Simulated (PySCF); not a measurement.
Precursor series Ta F-CH3. Isolated molecules, 0 K electronic values unless said otherwise.

Calculation: B3LYP-D3(BJ)/def2-TZVP // PBE-D3(BJ)/def2-SVP (PySCF). All candidates: neutral, multiplicity 1. B3LYP has the VWN-RPA correlation part, as in Gaussian. 

- dipole moment: 0.44 D
- LUMO: -2.24 eV
- HOMO–LUMO gap: 5.03 eV

Problem. Which member has these values?
(A) [Ta(F)4(CH3)]
(B) [Ta(F)5]
(C) [Ta(F)(CH3)4]
(D) [Ta(F)2(CH3)3]

Solution. C, [Ta(F)(CH3)4]. The others give [Ta(F)5]: 0.00 D, -3.07 eV, 8.88 eV; [Ta(F)4(CH3)]: 1.98 D, -2.83 eV, 6.72 eV; [Ta(F)2(CH3)3]: 0.97 D, -2.26 eV, 5.44 eV
